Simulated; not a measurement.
**fcc Co(111) / fcc Ag(111) interface: specific resistance**

How much resistance does one fcc Co(111) / fcc Ag(111) interface add to a current across the layers? Experiment: current-perpendicular-to-plane resistances of sputtered multilayers at 4.2 K give 2AR* = 1.12 ± 0.06 fΩ m² and a spin-asymmetry γ = 0.85 (J. Bass, CPP magnetoresistance of magnetic multilayers: a critical review, arXiv:1511.07387 (2015), Table 13). Those interfaces are textured, rough and intermixed over some layers.

Calculated with an electronic-structure code; plane-wave DFT, PBE, PAW files, collinear spin; ballistic transport by layer matching (Landauer), zero bias, in the first sound run; inputs show where later runs differ.

### 1. Starting point

The cell holds 18 atoms: 9 Co and 9 Ag. Cell: a = 2.697 Å, b = 2.697 Å, c = 40.244 Å, α = 90.0°, β = 90.0°, γ = 120.0°. It derives from Co and Ag. Regions: Co, 9 atoms (9 Co); Ag, 9 atoms (9 Ag). The structure's axis is c.

### 2. Transmission: PBE

Both metals share one in-plane lattice, the mean of the two, each at its own atomic volume. The two leads are named in the middle of each metal, so that only one of the cell's two interfaces is crossed. The mesh across the current, 52×52, is finer than the density's, because channels open and close sharply across the zone. Energies from -0.27 to 0.27 eV in steps of 0.036 eV cover the slope of the Fermi function at 300 K, so the program can form a conductance.

Input file input.yaml:

```yaml
crystal:
  lattice:
    - [2.6971855982, 0.0, 0.0]
    - [-1.3485927991, 2.3358312468, 0.0]
    - [0.0, 0.0, 40.2442047134]
  atoms:
    - { symbol: Co, position: [0.0, 0.0, 0.0248482982], spin: 2.0 }
    - { symbol: Co, position: [0.3333333333, 0.6666666667, 0.0686860335], spin: 2.0 }
    - { symbol: Co, position: [0.6666666667, 0.3333333333, 0.1125237687], spin: 2.0 }
    - { symbol: Co, position: [0.0, 0.0, 0.1563615039], spin: 2.0 }
    - { symbol: Co, position: [0.3333333333, 0.6666666667, 0.2001992392], spin: 2.0 }
    - { symbol: Co, position: [0.6666666667, 0.3333333333, 0.2440369744], spin: 2.0 }
    - { symbol: Co, position: [0.0, 0.0, 0.2878747097], spin: 2.0 }
    - { symbol: Co, position: [0.3333333333, 0.6666666667, 0.3317124449], spin: 2.0 }
    - { symbol: Co, position: [0.6666666667, 0.3333333333, 0.3755501801], spin: 2.0 }
    - { symbol: Ag, position: [0.0, 0.0, 0.4311057357] }
    - { symbol: Ag, position: [0.3333333333, 0.6666666667, 0.4983791116] }
    - { symbol: Ag, position: [0.6666666667, 0.3333333333, 0.5656524874] }
    - { symbol: Ag, position: [0.0, 0.0, 0.6329258633] }
    - { symbol: Ag, position: [0.3333333333, 0.6666666667, 0.7001992392] }
    - { symbol: Ag, position: [0.6666666667, 0.3333333333, 0.767472615] }
    - { symbol: Ag, position: [0.0, 0.0, 0.8347459909] }
    - { symbol: Ag, position: [0.3333333333, 0.6666666667, 0.9020193668] }
    - { symbol: Ag, position: [0.6666666667, 0.3333333333, 0.9692927427] }
magnetization:
  spin_polarized: true
kpoints:
  mp_grid: { grid: [16, 16, 1] }
hamiltonian:
  xc: pbe
scf:
  occupations: { method: fermi_dirac, width: 0.1 }
output:
  transmission:
    leads: [[3, 4], [12, 13]]
    kmesh: [52, 52]
    e_range: [-0.27, 0.27]
    de: 0.036
  write_potential: true
  write_density: true
  volumetric_format: npy
  elf: true
```

The run is started by

```sh
$ dft run input.yaml --threads 4 --pin off --max-ram 15360MiB --backend cpu --events-out ev --progress --plain --runs-dir out
```

Numbers of over 12 decimals in the logs are rounded to 6 here.

The program printed:

```text
Engine: dft, aarch64-unknown-linux-gnu
Pseudopotentials: kind: paw
Pseudopotential: Co, paw, valence charge 17, recommended cutoff 420 eV (normal), Co.paw
Pseudopotential: Ag, paw, valence charge 19, recommended cutoff 420 eV (normal), Ag.paw
Functional definition: PBE
  parameter kappa = 0.804
  parameter beta = 0.066725
  exchange = pbe_x(kappa = kappa, mu = beta*pi^2/3)
  correlation = pbe_c(beta = beta)
Crystal: 18 atoms, lattice volume = 253.545 Å³
Basis set: ecut = 420 eV, 5025 PW (Γ)
Bands: 206, of which v1, the nominal top of the filled ones, is band 162 counted from 1 (161 counted from 0)
Symmetry: 12 space group operations
Space group: P-3m1 (ITA 164), of the structure as read, at distance tolerance 6.3e-5 Å
Magnetic group: BNS 164.85 (UNI 1315), of the structure as read, at distance tolerance 6.3e-5 Å
k-points: 30 of 256
Non-local potential: Co, projectors of the file, l = 0: 3, l = 1: 2, l = 2: 3, l = 3: 1
Non-local potential: Ag, projectors of the file, l = 0: 3, l = 1: 2, l = 2: 2, l = 3: 1
PAW form: soft (Blöchl's): semilocal exchange-correlation on the pseudo side does not see the compensation charge
PAW one-centre angular grid: Co, 590 points (default); XC on 64 Gauss nodes
PAW one-centre angular grid: Ag, 590 points (default); XC on 64 Gauss nodes
Initial density: superposition of atomic densities (chi_scale 0.1, normalization cell)
Starting moments: Σ|m| = 18 μB on 9 of 18 sites
Initial wavefunctions: pseudopotential atomic-orbital guess
Functional: x = pbe(κ = 0.804, μ = 0.219515), c = pbe(β = 0.066725)
SCF iter   1: F=—  HF=-114444.611387 eV  |F-HF|=—  |Δ(HF+E_count)|=         —  Δρ=5.06e-2 (↑4.71e-2 ↓5.06e-2)  dr2=8.71e2  dr2_m=6.90e-1  M=14.249 μB ∫|m|=14.794 μB  β_m=0.30  ethr=3.10e-3  ⟨swp⟩=4.8  Hψ=38449  notcnv=0  defer=584
Mixer restart at iter 1: flushing history
preconditioner: auto → Kerker (q_TF=auto, 2.842 Å⁻¹)  [metal: Δε(μ)=0.001 eV  Ē_g=9.253 eV  σ=0.100 eV  W_gap=0.00  n_scr=102 (ndim 8)  ℏωp=31.3 eV  f_vac=0.000  D(μ)=16.70/eV (n_scr^D=206)]
spin=Collinear: Kerker preconditioning applied to the charge; magnetization (m = ρ↑ − ρ↓) channel mixes plain (no charge-response kernel on spin).
SCF iter   2: F=—  HF=-114444.855805 eV  |F-HF|=—  |Δ(HF+E_count)|=   2.44e-1  Δρ=3.55e-2 (↑2.39e-2 ↓3.55e-2)  dr2=7.64e2  dr2_m=4.58e-1  M=13.862 μB ∫|m|=14.568 μB  β_m=0.49  ethr=3.10e-3  ⟨swp⟩=2.0  Hψ=16133  notcnv=0  defer=1415
SCF iter   3: F=—  HF=-114448.425103 eV  |F-HF|=—  |Δ(HF+E_count)|=    3.57e0  Δρ=2.17e-2 (↑2.17e-2 ↓2.14e-2)  dr2=2.89e2  dr2_m=4.45e-2  M=13.060 μB ∫|m|=14.268 μB  β_m=0.49  ethr=3.10e-3  ⟨swp⟩=3.0  Hψ=20024  notcnv=0  defer=1436
SCF iter   4: F=—  HF=-114442.058144 eV  |F-HF|=—  |Δ(HF+E_count)|=    6.37e0  Δρ=2.21e-2 (↑2.21e-2 ↓1.16e-2)  dr2=6.35e1  dr2_m=4.18e-1  M=13.367 μB ∫|m|=14.815 μB  β_m=0.50  ethr=3.10e-3  ⟨swp⟩=2.4  Hψ=17841  notcnv=0  defer=1503
SCF iter   5: F=—  HF=-114442.101252 eV  |F-HF|=—  |Δ(HF+E_count)|=   4.31e-2  Δρ=4.58e-2 (↑8.96e-3 ↓4.58e-2)  dr2=1.92e1  dr2_m=1.35e0  M=14.910 μB ∫|m|=16.271 μB  β_m=0.36  ethr=3.10e-3  ⟨swp⟩=2.1  Hψ=14861  notcnv=0  defer=1512
SCF iter   6: F=—  HF=-114444.780016 eV  |F-HF|=—  |Δ(HF+E_count)|=    2.68e0  Δρ=1.34e-2 (↑1.14e-2 ↓1.34e-2)  dr2=1.12e1  dr2_m=1.23e-1  M=14.425 μB ∫|m|=15.844 μB  β_m=0.52  ethr=3.10e-3  ⟨swp⟩=2.1  Hψ=14848  notcnv=0  defer=1461
SCF iter   7: F=—  HF=-114446.011737 eV  |F-HF|=—  |Δ(HF+E_count)|=    1.23e0  Δρ=9.68e-3 (↑9.62e-3 ↓9.68e-3)  dr2=2.22e1  dr2_m=5.61e-3  M=14.509 μB ∫|m|=15.915 μB  β_m=0.40  ethr=3.10e-3  ⟨swp⟩=2.0  Hψ=15436  notcnv=0  defer=1451
SCF iter   8: F=—  HF=-114446.175131 eV  |F-HF|=—  |Δ(HF+E_count)|=   1.63e-1  Δρ=4.72e-3 (↑4.63e-3 ↓4.72e-3)  dr2=4.90e0  dr2_m=9.77e-4  M=15.167 μB ∫|m|=16.467 μB  β_m=0.70  ethr=3.10e-3  ⟨swp⟩=1.9  Hψ=12714  notcnv=0  defer=1450
SCF iter   9: F=—  HF=-114446.149537 eV  |F-HF|=—  |Δ(HF+E_count)|=   2.56e-2  Δρ=2.59e-3 (↑1.32e-3 ↓2.59e-3)  dr2=2.05e-1  dr2_m=2.84e-3  M=15.525 μB ∫|m|=16.781 μB  β_m=0.85  ethr=1.51e-3  ⟨swp⟩=1.0  Hψ=12360  notcnv=0  defer=1451
[...]
SCF iter  16: F=—  HF=-114446.147789 eV  |F-HF|=—  |Δ(HF+E_count)|=   1.06e-5  Δρ=1.19e-4 (↑4.54e-5 ↓1.19e-4)  dr2=4.87e-4  dr2_m=4.95e-6  M=15.594 μB ∫|m|=16.839 μB  β_m=0.46  ethr=1.79e-7  ⟨swp⟩=1.2  Hψ=12408  notcnv=0  defer=1421
SCF iter  17: F=—  HF=-114446.147785 eV  |F-HF|=—  |Δ(HF+E_count)|=   4.00e-6  Δρ=4.67e-5 (↑1.94e-5 ↓4.67e-5)  dr2=2.26e-5  dr2_m=1.16e-6  M=15.596 μB ∫|m|=16.841 μB  β_m=0.55  ethr=1.50e-7  ⟨swp⟩=1.0  Hψ=12360  notcnv=0  defer=1421
SCF iter  18: F=—  HF=-114446.147785 eV  |F-HF|=—  |Δ(HF+E_count)|=   9.05e-8  Δρ=2.03e-5 (↑1.17e-5 ↓2.03e-5)  dr2=8.89e-6  dr2_m=2.56e-7  M=15.596 μB ∫|m|=16.841 μB  β_m=0.74  ethr=6.96e-9  ⟨swp⟩=1.0  Hψ=12360  notcnv=0  defer=1421
SCF iter  19: F=—  HF=-114446.147785 eV  |F-HF|=—  |Δ(HF+E_count)|=   2.05e-8  Δρ=2.01e-5 (↑1.17e-5 ↓2.01e-5)  dr2=1.07e-5  dr2_m=5.42e-8  M=15.596 μB ∫|m|=16.841 μB  β_m=0.58  ethr=2.74e-9  ⟨swp⟩=2.0  Hψ=15231  notcnv=0  defer=1421
SCF iter  20: F=—  HF=-114446.147785 eV  |F-HF|=—  |Δ(HF+E_count)|=   1.85e-7  Δρ=1.20e-5 (↑5.66e-6 ↓1.20e-5)  dr2=4.59e-6  dr2_m=3.27e-8  M=15.595 μB ∫|m|=16.840 μB  β_m=0.55  ethr=2.74e-9  ⟨swp⟩=1.1  Hψ=12374  notcnv=0  defer=1421
SCF iter  21: F=—  HF=-114446.147785 eV  |F-HF|=—  |Δ(HF+E_count)|=   6.70e-8  Δρ=7.64e-6 (↑2.89e-6 ↓7.64e-6)  dr2=8.65e-7  dr2_m=1.72e-8  M=15.595 μB ∫|m|=16.840 μB  β_m=0.53  ethr=1.42e-9  ⟨swp⟩=1.0  Hψ=12360  notcnv=0  defer=1421
SCF iter  22: F=—  HF=-114446.147785 eV  |F-HF|=—  |Δ(HF+E_count)|=   1.61e-8  Δρ=3.12e-6 (↑1.72e-6 ↓3.12e-6)  dr2=3.77e-7  dr2_m=5.29e-9  M=15.595 μB ∫|m|=16.840 μB  β_m=0.60  ethr=2.67e-10  ⟨swp⟩=1.1  Hψ=12371  notcnv=0  defer=1421
SCF iter  23: F=—  HF=-114446.147785 eV  |F-HF|=—  |Δ(HF+E_count)|=   1.38e-8  Δρ=3.70e-6 (↑1.60e-6 ↓3.70e-6)  dr2=2.60e-7  dr2_m=4.35e-9  M=15.595 μB ∫|m|=16.840 μB  β_m=0.51  ethr=1.16e-10  ⟨swp⟩=1.6  Hψ=12572  notcnv=0  defer=1421
SCF iter  24: F=—  HF=-114446.147785 eV  |F-HF|=—  |Δ(HF+E_count)|=   4.45e-9  Δρ=1.09e-6 (↑7.41e-7 ↓1.09e-6)  dr2=3.85e-8  dr2_m=9.03e-10  M=15.595 μB ∫|m|=16.840 μB  β_m=0.63  ethr=8.02e-11  ⟨swp⟩=1.6  Hψ=12569  notcnv=0  defer=1421
SCF iter  25: F=-114446.147784 eV  HF=-114446.147785 eV  |F-HF|=8.26e-8  |Δ(HF+E_count)|=  2.04e-10  Δρ=2.93e-6 (↑6.16e-7 ↓2.93e-6)  dr2=8.64e-8  dr2_m=3.61e-9  M=15.595 μB ∫|m|=16.840 μB  ethr=1.19e-11  ⟨swp⟩=8.7  Hψ=50225  notcnv=0
SCF 1 converged in 25 iterations: F = -114446.147784 eV  dr2 = 8.64e-8
  greatest PAW one-centre occupation: 1.002 electrons in one spin orbital (limit 2), on the Co atom at site 8 (counted from 0), in its partial waves of l = 1
transmission: 1615 of 16128 steps passed
transmission: 3227 of 16128 steps passed
[...]
transmission: 16128 of 16128 steps passed
SCF converged after 25 iterations
Magnetization: 15.5953 μB (169.7977 up, 154.2023 down)
Absolute magnetization: 16.8476 μB (∫|ρ↑−ρ↓|, with the PAW one-centre terms)
Spin contamination: 0.3883 ħ² per cell (⟨S²⟩ above its minimum at these occupations)
Per-site moments (μB) at R_I (Å): [(1.741646, 0.970681), (1.813990, 0.970681), (1.790088, 0.970681), (1.800631, 0.970681), (1.797504, 0.970681), (1.800631, 0.970681), (1.790088, 0.970681), (1.813990, 0.970681), (1.741646, 0.970681), (-0.00296371, 1.112589), (-0.00104642, 1.112589), (0.000598833, 1.112589), (0.00142953, 1.112589), (0.00112514, 1.112589), (0.00142953, 1.112589), (0.000598833, 1.112589), (-0.00104642, 1.112589), (-0.00296371, 1.112589)]
Free energy (F): -114446.147784 eV
Harris-Foulkes:  -114446.147785 eV  (|F-HF|=8.26e-8)
Internal energy: -114445.664501 eV  (E = F + TS)
E sigma→0 (E₀):  -114445.906143 eV
Entropy (-TS):   -0.483283 eV (-26.849 meV/atom)
Fermi energy:    17.848724 eV
--- Per-component energies (eV) ---
  E_band       = -4414.553166
  E_kinetic    = 8836.084784
  E_local      = -105918.347749  (includes V_loc(G=0)·N_el)
  E_nonlocal   = 4816.895081
  E_hartree    = 49963.136551
  E_xc         = -3097.093355
  E_vxc        = -3963.952104  (∫ρ·V_xc dr)
  E_paw        = -48760.960409  (= ΣΔE_a)
  E_vpaw       = -8111.561943  (= ΣTr[D̂ρ^β])
  E_aug_tail   = 0.003612  (compensation charges beyond the density's cutoff)
  E_ewald      = -20285.383016
  E_smearing   = -0.483283  (= −TS)
  E_closure    = 0.000000  (closes the sum)
  Σ components = -114446.147784   (vs F -114446.147784, Δ=0.00e0)
--- Band table (eV; the first three rows and the last of 60) ---
  k-point 0 ↑: bands = [... 158 lower, 15.8351, 15.8461, 15.9018, 15.9018, 15.9812, 16.0258, 16.0258, 16.1060, ... 40 higher]
  k-point 1 ↑: bands = [... 158 lower, 15.8383, 15.8753, 15.9656, 15.9808, 16.0267, 16.0427, 16.0912, 16.1418, ... 40 higher]
  k-point 2 ↑: bands = [... 158 lower, 15.8742, 15.9036, 15.9115, 16.0351, 16.1123, 16.1165, 16.1735, 16.1891, ... 40 higher]
  k-point 29 ↓: bands = [... 158 lower, 18.6600, 18.6884, 18.6921, 18.7872, 20.9988, 21.1538, 21.2429, 21.3806, ... 40 higher]
--- Transmission ---
  basis      : 55 plane waves across, 32 finite elements along
  points     : 252, standing for a mesh of 52 x 52
  filling    : by the input's occupations and mesh, since the crystals that have channels conduct as metals do. If one of these is a semiconductor, that mesh has misplaced its level
  energies   : 16 from -0.270000 to 0.270000 eV about the Fermi level, 0.036000 eV apart; the leads are filled to 0.000000 eV, and channels, transmission and decay are at 0.018000 eV
  crystal 0  : Co1, at the sites [3, 4], period 1.7642 Å, over 15.88 Å; its Hamiltonian steps by up to 2.5 meV
    offset         : up to 0.0000 Å between an atom of the period and one for which it stands
    filled         : 17.8 meV under the level at which it is neutral
    channels       : 8.224852e-1 up, 2.390902e0 down
    conductance    : 1.9417e15 S/m² at 300 K; may be off by some 0.0 % by where its bands' edges are placed, 0.6 % from the k-mesh, 0.6 % from the distance to neutral
    slowest decay  : 0.0467 /Å at (0.4423, 0.1154)
  crystal 1  : Ag1, at the sites [12, 13], period 2.7074 Å, over 24.37 Å; its Hamiltonian steps by up to 3.8 meV
    offset         : up to 0.0000 Å between an atom of the period and one for which it stands
    filled         : 62.3 meV over the level at which it is neutral
    channels       : 6.434911e-1 up, 6.434911e-1 down
    conductance    : 7.9388e14 S/m² at 300 K; may be off by some 0.0 % by where its bands' edges are placed, 3.0 % from the k-mesh, 0.1 % from the distance to neutral
    slowest decay  : 0.0169 /Å at (0.1346, 0.0192)
  junction   : crystal 0 to crystal 1, 8.24 to 26.13 Å
    transmission   : 6.248015e-1 up, 3.290374e-1 down
    conductance    : 5.8740e14 S/m² at 300 K (5.6413e14 on every other point, 5.8674e14 on every other energy)
    error estimate : 0.1 % from the energy spacing and 0.5 % from band edges of the leads and from resonances (wavevectors taken as independent; lower de), 2.5 % from the k-mesh, 0.6 % from the steps of its leads' Hamiltonians or their offsets (lay more layers), 0.2 % from the distance to neutral
    resistance     : 3.2020e-4 Ω µm² beyond half of each lead's own
```

Wall time 6.8 min (4 threads of Arm Neoverse V1, shared host); peak memory 2.7 GiB.

Numbers from this step:

| Item | Value |
| --- | --- |
| free energy | -114446.1478 eV |
| energy at zero smearing | -114445.9061 eV |
| Fermi energy | 17.85 eV |
| magnetization | 15.60 μB |
| absolute magnetization | 16.85 μB |
| cell area | 6.300 Å² |
| step of the lead's potential | 2.5 meV |
| ballistic conductance of the lead | 1.94e15 S/m² |
| estimated errors of the lead's conductance | 0, 0.6, 0.6 % (band edges, k-mesh, distance from neutral) |
| lead conductance per cell | 1.579 G₀ |
| step of the upper lead's potential | 3.8 meV |
| ballistic conductance of the upper lead | 7.94e14 S/m² |
| conductance of the junction | 5.87e14 S/m² |
| junction conductance per cell | 0.4776 G₀ |
| estimated errors of the junction's conductance | 0.1, 0.5, 2.5, 0.6, 0.2 % (energy step, band edges, k-mesh, leads' steps, distance from neutral) |
| area resistance that the stack adds (contact term taken off, spin by spin) | 0.3202 fΩ m² |

Per spin. Table of transmission, zone mean by energy, zero at the Fermi level:

```
energy (eV)   T up  T down
     -0.270  0.588   0.375
     -0.234  0.596   0.365
     -0.198  0.604   0.350
     -0.162  0.609   0.343
     -0.126  0.616   0.340
     -0.090  0.620   0.336
     -0.054  0.623   0.335
     -0.018  0.625   0.336
      0.018  0.625   0.329
      0.054  0.625   0.323
      0.090  0.626   0.322
      0.126  0.627   0.319
      0.162  0.631   0.323
      0.198  0.636   0.316
      0.234  0.647   0.323
      0.270  0.655   0.331
```

Per spin. The open channels, zone mean by energy, zero at the Fermi level:

```
energy (eV)  lead up  upper lead up  lead down  upper lead down
     -0.270    0.776          0.606       1.91            0.606
     -0.234    0.785          0.632       1.98            0.632
     -0.198    0.794          0.652       2.03            0.652
     -0.162    0.805          0.646       2.09            0.646
     -0.126    0.805          0.650       2.14            0.650
     -0.090    0.809          0.646       2.20            0.646
     -0.054    0.809          0.646       2.27            0.646
     -0.018    0.818          0.648       2.34            0.648
      0.018    0.822          0.643       2.39            0.643
      0.054    0.829          0.643       2.39            0.643
      0.090    0.842          0.649       2.38            0.649
      0.126    0.847          0.653       2.34            0.649
      0.162    0.847          0.656       2.05            0.656
      0.198    0.847          0.671       2.03            0.671
      0.234    0.851          0.687       2.05            0.687
      0.270    0.851          0.687       2.04            0.687
```

Transmission over k1 and k2. At -0.0180 eV from the Fermi level (the log's summary may quote the solved energy on the other side of it), spin up.

Ten even steps from '0' (0.000) to '9' (0.999), each cell a mean:
```
278899999999987510000000000000
389999999999999983000000000000
399999999999999999500000000000
399999999999999999982000000000
399999999999999999999400000000
399999999999999999999960000000
399999999999999999999998200000
399999999972112699999999940000
399999999930000016999999996100
399999999930000000499999999820
289999999960000000059999999983
038999999994000000007999999997
001799999999500000007999999998
000069999999982000007999999999
000003999999999865589999999999
000000189999999999999999999999
000000005999999999999999999999
000000000389999999999999999999
000000000017999999999999999999
000000000000499999999999999998
000000000000027999999999999997
000000000000000344555555555443
```
Columns: k1 (b1) from -0.5 to 0.481; rows upwards: k2 (b2) from -0.5 to 0.481.

Open channels over k1 and k2. At -0.0180 eV from the Fermi level (the log's summary may quote the solved energy on the other side of it), spin up.

Values, 12 rows by 16 columns, each cell a mean:
```
1.00 1.00 1.00 1.00 1.00 1.00 1.00 1.00 1.00 0.96 0.26 0.00 0.00 0.04 0.28 0.77
1.00 1.00 1.00 1.00 1.00 1.00 1.00 1.00 1.00 1.00 0.64 0.01 0.00 0.00 0.00 0.19
1.00 1.00 1.00 1.00 1.00 1.00 1.00 1.00 1.00 1.00 1.00 0.72 0.07 0.00 0.00 0.00
1.00 1.00 1.00 1.00 1.00 1.00 1.00 1.00 1.00 1.00 1.00 1.00 0.89 0.25 0.01 0.02
1.00 1.00 1.00 1.00 1.00 1.00 1.00 1.00 1.00 1.00 1.00 1.00 1.00 1.00 0.75 0.66
1.00 1.00 1.00 1.00 1.00 1.00 1.00 1.00 1.00 1.00 1.00 1.00 1.00 1.00 1.00 1.00
1.00 1.00 1.00 1.00 1.00 1.00 1.00 1.00 1.00 1.00 1.00 1.00 1.00 1.00 1.00 1.00
0.70 0.37 0.85 1.00 1.00 1.00 1.00 1.00 1.00 1.00 1.00 1.00 1.00 1.00 1.00 1.00
0.31 0.00 0.02 0.50 1.00 1.00 1.00 1.00 1.00 1.00 1.00 1.00 1.00 1.00 1.00 1.00
0.31 0.00 0.00 0.00 0.27 0.91 1.00 1.00 1.00 1.00 1.00 1.00 1.00 1.00 1.00 1.00
0.62 0.00 0.00 0.00 0.00 0.21 0.94 1.00 1.00 1.00 1.00 1.00 1.00 1.00 1.00 1.00
0.98 0.59 0.34 0.23 0.23 0.34 0.85 1.00 1.00 1.00 1.00 1.00 1.00 1.00 1.00 1.00
```
Columns: k1 (b1) from -0.5 to 0.481; rows upwards: k2 (b2) from -0.5 to 0.481.

Transmission over k1 and k2. At -0.0180 eV from the Fermi level (the log's summary may quote the solved energy on the other side of it), spin down.

Values, 12 rows by 16 columns, each cell a mean:
```
0.291 0.736 0.736 0.696 0.206 0.680 0.636 0.720 0.414 0.047 0.000 0.000 0.000 0.000 0.000 0.000
0.501 0.811 0.616 0.531 0.447 0.354 0.549 0.595 0.757 0.612 0.192 0.000 0.000 0.000 0.000 0.000
0.426 0.585 0.527 0.519 0.525 0.373 0.399 0.482 0.485 0.572 0.647 0.245 0.000 0.000 0.000 0.000
0.348 0.277 0.378 0.433 0.410 0.359 0.369 0.370 0.424 0.405 0.422 0.152 0.399 0.088 0.000 0.000
0.490 0.587 0.516 0.429 0.332 0.313 0.011 0.023 0.155 0.326 0.360 0.472 0.587 0.584 0.171 0.000
0.347 0.862 0.526 0.482 0.414 0.298 0.000 0.000 0.000 0.033 0.328 0.426 0.540 0.532 0.854 0.216
0.035 0.541 0.725 0.518 0.505 0.338 0.188 0.003 0.000 0.000 0.145 0.366 0.412 0.545 0.710 0.673
0.000 0.013 0.359 0.651 0.505 0.388 0.341 0.279 0.146 0.072 0.275 0.353 0.324 0.500 0.530 0.707
0.000 0.000 0.000 0.203 0.119 0.363 0.501 0.453 0.425 0.356 0.338 0.424 0.413 0.530 0.303 0.318
0.000 0.000 0.000 0.000 0.059 0.577 0.587 0.498 0.460 0.473 0.421 0.460 0.541 0.455 0.558 0.730
0.000 0.000 0.000 0.000 0.000 0.019 0.346 0.834 0.757 0.567 0.476 0.271 0.569 0.577 0.911 0.733
0.000 0.000 0.000 0.000 0.000 0.000 0.000 0.124 0.446 0.526 0.568 0.250 0.432 0.565 0.575 0.329
```
Columns: k1 (b1) from -0.5 to 0.481; rows upwards: k2 (b2) from -0.5 to 0.481.

Spin density in the ca plane at fractional y = 0.000, with atoms of Co and Ag within 0.2 Å of it.

Ten even steps from '0' (0.0 e/Å³) to '9' (5.6 e/Å³), each cell a mean:
```
00000000153000000000000000000000000000000000
00000000010000000000000000000000000000000000
00000000000000000000000000000000000000000000
00000000000000000000000000000000000000000000
00000000000000000000000000000000000000000000
00000000000000000000000000000000000000000000
00000000021000000000000000000000000000000000
00000000295000000000000000000000000000000000
```
Columns run along c (16.0 Å, from fractional 0.20 to 0.60 of the cell), rows up along a (2.7 Å). Atoms in or near the plane, at fractional coordinates: Co at (0.29, 0.00), Ag at (0.43, 0.00).

(Continued in part 2 of 3.)

[Logs are printed without paths, hosts, clocks, repeated set-up lines and the standing remarks that a program may print on its own settings, such as how far it seeks lower states.]

[Hosts, paths, dates, database ids (printed as entryN), source tags and the programs' standing remarks are cut or masked in the printed files.]
